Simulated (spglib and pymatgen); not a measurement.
## HfTiN2 in R-3m

Space group R-3m, hexagonal axes (No. 166); a = b = 3.118 Å, c = 15.092 Å, α = β = 90.00°, γ = 120.00°

```csv
atom,site,symmetry,x,y,z
Hf,3a,-3m,0.0000,0.0000,0.0000
Ti,3b,-3m,0.0000,0.0000,0.5000
N,6c,3m,0.0000,0.0000,0.2481
```

### Question
Expand the sites to the full conventional cell.

### Answer
12 atoms, in fractional coordinates:

```json
[
 {"atom": "Hf", "x": "0.0000", "y": "0.0000", "z": "0.0000"},
 {"atom": "Hf", "x": "0.3333", "y": "0.6667", "z": "0.6667"},
 {"atom": "Hf", "x": "0.6667", "y": "0.3333", "z": "0.3333"},
 {"atom": "Ti", "x": "0.0000", "y": "0.0000", "z": "0.5000"},
 {"atom": "Ti", "x": "0.3333", "y": "0.6667", "z": "0.1667"},
 {"atom": "Ti", "x": "0.6667", "y": "0.3333", "z": "0.8333"},
 {"atom": "N", "x": "0.0000", "y": "0.0000", "z": "0.2481"},
 {"atom": "N", "x": "0.0000", "y": "0.0000", "z": "0.7519"},
 {"atom": "N", "x": "0.3333", "y": "0.6667", "z": "0.4186"},
 {"atom": "N", "x": "0.3333", "y": "0.6667", "z": "0.9148"},
 {"atom": "N", "x": "0.6667", "y": "0.3333", "z": "0.0852"},
 {"atom": "N", "x": "0.6667", "y": "0.3333", "z": "0.5814"}
]
```

Structure: Materials Project mp-1224286, relaxed with DFT. Analysis: spglib and pymatgen, 0.01 Å.
